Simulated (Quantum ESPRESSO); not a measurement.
```xyz
10
Lattice="0.0000 5.6180 5.6180 5.6180 0.0000 5.6180 5.6180 5.6180 0.0000" Properties=species:S:1:pos:R:3 pbc="T T T"
Rb     8.4269     8.4269     8.4269
Rb     2.8090     2.8090     2.8090
Li     5.6180     5.6180     5.6180
Bi     0.0000     0.0000     0.0000
Br     2.8665     5.6180     5.6180
Br     8.3694     5.6180     5.6180
Br     5.6180     2.8665     5.6180
Br     5.6180     8.3694     5.6180
Br     5.6180     5.6180     2.8665
Br     5.6180     5.6180     8.3694
```
Geometry: a computed entry of the Materials Project; it was not checked against measured cells. It is Rb2LiBiBr6 in Fm-3m; whether this form has been observed was not checked. Stability against distortions was not tested.

A lattice sum over point charges, one formal value an element (Rb +1, Li +1, Bi +3, Br -1), with no Sternheimer factor, costs far less than a self-consistent run. Taken along the main axis of each site's self-consistent tensor, it gives:

```
site                          V along that axis, point charges (a.u.)
----------------------------  ---------------------------------------
Br (atoms 5, 6, 7, 8, 9, 10)                                    0.034
```

### Question
How do the values of PBE PAW (JTH datasets; density from pw.x of a modified build of Quantum ESPRESSO, gradients reconstructed from it by a script) compare?

### Answer
| site | Vzz, PAW (a.u.) | PAW over point charges |
|---|---|---|
| Br | 2.428 | 71 |
  Cores are frozen. Against all-electron runs on small test molecules, this scheme's |Vzz| missed by −5 % on Br.
